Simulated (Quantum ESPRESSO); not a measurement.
Rb₂NaYF₆, space group I4/mmm (No. 139):

```
NaRb2YF6
1.0
    0.00000     4.55856     4.42316
    4.55856     0.00000     4.42316
    4.55856     4.55856     0.00000
Rb Na Y F
2 1 1 6
Cartesian
  6.83784   6.83784   6.63473
  2.27928   2.27928   2.21158
  4.55856   4.55856   4.42316
  0.00000   0.00000   0.00000
  2.18419   4.55856   4.42316
  6.93293   4.55856   4.42316
  4.55856   2.18419   4.42316
  4.55856   6.93293   4.42316
  4.55856   4.55856   2.16342
  4.55856   4.55856   6.68289
```
The cell was made here from a computed Materials Project entry: strained by -2 % along the cube axis and by +1 % across it, atoms relaxed (PBE without dispersion, pw.x of a modified build of Quantum ESPRESSO, symmetry kept). The parent is Rb2NaYF6 in Fm-3m; whether this form has been observed was not checked. Stability against distortions was not tested. The run has no spin polarisation.

```
site  Wyckoff letter  site symmetry
----  --------------  -------------
Rb                 d           -4m2
Na                 b          4/mmm
Y                  a          4/mmm
F1                 h            m2m
F2                 e            4mm
```

Cores are frozen. Against all-electron runs on small test molecules, this scheme's |Vzz| missed by −6 to +4 % (−29 % in KF) on F. Na, Y had no test against all-electron runs.

Question: Where does symmetry force the field gradient to vanish or to be axial, and what does a PBE PAW density (pw.x of Quantum ESPRESSO, JTH datasets) with the all-electron reconstruction of Petrilli and co-workers give?

Answer: 
| site | by symmetry | Vzz (a.u.) | η_Q |
|---|---|---|---|
| Rb | axial, η = 0 (an axis of order 3 or more) | under 0.02 | – |
| Na | axial, η = 0 (an axis of order 3 or more) | -0.069 | 0.00 |
| Y | axial, η = 0 (an axis of order 3 or more) | -0.146 | 0.00 |
| F1 | η is free | 0.091 | 0.33 |
| F2 | axial, η = 0 (an axis of order 3 or more) | 0.065 | 0.00 |
